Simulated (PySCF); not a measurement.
Gas-phase reaction: VF5 + O = VOF3 + F2

Method: PySCF energies plus ideal-gas RRHO corrections (1 bar). † marks an energy on the PBE0/def2-TZVP geometry and frequencies; other levels use their own. MP2 freezes the core. 6-31G* has spherical d functions here. Open shells (unrestricted): O (multiplicity 3, electronic degeneracy 9); the rest are closed-shell singlets. Spin-orbit splitting is ignored; it lowers the true energy and changes the entropy of O. B3LYP is the form with VWN-RPA correlation. MP2 isn't extrapolated to the basis-set limit; its ΔH°(298 K) is -100.1 kJ in def2-SVP and -105.8 kJ in def2-TZVPP. The harmonic model lacks anharmonicity and excited electronic states, which grow with temperature; levels with a mode under 35 cm⁻¹ are left out. Soft modes under 120 cm⁻¹ make the harmonic entropy rough for VF5.

| level | ΔE electronic, kJ | ΔH°(298 K), kJ | ΔS°(298 K), J/K | ΔG°(1800 K), kJ |
|---|---|---|---|---|
| B3LYP/def2-TZVP† | 13 | 14 | 19 | 0 |
| BLYP/def2-TZVP† | -11 | -10 | 19 | -24 |
| HF/6-31G* | 226 | 228 | 21 | 209 |
| MP2/def2-SVP† | -101 | -100 | 19 | -114 |
| PBE/def2-TZVP† | -22 | -20 | 19 | -35 |
| PBE0/def2-TZVP | 14 | 16 | 19 | 1 |
| LDA/def2-TZVP† | -57 | -56 | 19 | -70 |
ΔH° is lowest at MP2/def2-SVP† and highest at HF/6-31G*. No reference value is set beside these.
